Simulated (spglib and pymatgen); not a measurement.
# Nd3CuGeSe7: a form to analyse

```
Nd3CuGeSe7
1.0
   10.64326     0.00000     0.00000
   -5.32163     9.21733     0.00000
    0.00000     0.00000     6.16035
Nd Cu Ge Se
6 2 2 14
Direct
  0.13081   0.77550   0.74870
  0.35531   0.13081   0.24870
  0.22450   0.35531   0.74870
  0.86919   0.22450   0.24870
  0.64469   0.86919   0.74870
  0.77550   0.64469   0.24870
  0.00000   0.00000   0.21559
  0.00000   0.00000   0.71559
  0.33333   0.66667   0.33230
  0.66667   0.33333   0.83230
  0.33333   0.66667   0.94930
  0.66667   0.33333   0.44930
  0.57919   0.09789   0.99163
  0.48130   0.57919   0.49163
  0.90211   0.48130   0.99163
  0.42081   0.90211   0.49163
  0.51870   0.42081   0.99163
  0.09789   0.51870   0.49163
  0.25672   0.09510   0.72880
  0.16162   0.25672   0.22880
  0.90490   0.16162   0.72880
  0.74328   0.90490   0.22880
  0.83838   0.74328   0.72880
  0.09510   0.83838   0.22880
```

Q: Give the reciprocal lattice vectors (with 2π) and the volume of the Brillouin zone.

A: rows in 1/Å:
```
0.5903  0.3408  0.0000
0.0000  0.6817  0.0000
0.0000  0.0000  1.0199
```

Zone volume 0.4104 Å⁻³.

Q: Reduce the Γ-centred 4×4×6 Monkhorst–Pack mesh by symmetry and time reversal: how many points are left?

A: 16 of 96.

Structure: Materials Project mp-568954, relaxed with DFT. (spglib and pymatgen; tolerance 0.01 Å.)
